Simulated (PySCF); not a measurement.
C2H2, neutral, multiplicity 1. Atoms are numbered in the order given.

```xyz
4

C      0.0000     0.0000    -0.4747
C      0.0000     0.0000     0.8158
H      0.0000    -0.9401    -1.0233
H      0.0000     0.9401    -1.0233
```

The structure is a stationary point at PBE0-D3(BJ)/def2-TZVPD. The isomer is the one that the SMILES or the coordinates give; other isomers of the formula were not compared.

Lowest vertical singlet excitation by several levels in PySCF, with rough processor times relative to the cheapest run on one machine. Each run also gave further roots (ADC and EOM-CCSD ionised and attached states too); roots are paired by order and the bases differ. EOM-CCSD serves as a yardstick, not as the true value; all levels that ended soundly for this molecule are listed, with differences from unrounded values.

```csv
level,relative cost,S1 (eV),S1 minus EOM-CCSD (eV)
TDA-PBE/def2-TZVPD,1,3.59,0.01
ADC(2)/aug-cc-pVDZ,2,3.68,0.10
TDA-LC-ωPBE/def2-TZVPD,2,3.49,-0.08
EOM-CCSD/aug-cc-pVDZ,5,3.58,0.00
```
